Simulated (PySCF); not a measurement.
Gas-phase reaction: 4 SiH₂Cl + 3 H₂ → 2 Si₂H₅ + 4 HCl

Energies from PySCF, thermal terms from the rigid-rotor harmonic-oscillator model, ideal gas at 1 bar. † marks an energy on the PBE0/def2-TZVP geometry and frequencies; other levels use their own. MP2 and CCSD(T) freeze the core. 6-31G* has spherical d functions here. Open shells (unrestricted): SiH₂Cl (multiplicity 2), Si₂H₅ (multiplicity 2); the rest are closed-shell singlets. B3LYP is the form with VWN-RPA correlation. SiH₂Cl, Si₂H₅: computed as isolated molecules; such fragments, hydroxides, amides, oligomers or adducts are transient or little studied in the gas. MP2 isn't extrapolated to the basis-set limit. CCSD(T) isn't extrapolated to the basis-set limit.

```tsv
level	ΔH°(298 K), kJ
B3LYP/6-31G*	10
BLYP/def2-TZVP†	(withheld)
CCSD(T)/def2-TZVPP†	-47
HF/6-31G*	54
HF/def2-TZVP†	52
MP2/def2-TZVPP†	-8
PBE/def2-TZVP†	(withheld)
PBE0/def2-QZVP†	-30
PBE0/def2-TZVP	-21
r2SCAN/def2-TZVP†	(withheld)
ωB97M-V/def2-TZVP†	(withheld)
```

Task: Some entries are withheld; supply them.

Result: 
- BLYP/def2-TZVP†, ΔH°(298 K), kJ: 11
- PBE/def2-TZVP†, ΔH°(298 K), kJ: -13
- r2SCAN/def2-TZVP†, ΔH°(298 K), kJ: 16
- ωB97M-V/def2-TZVP†, ΔH°(298 K), kJ: -18
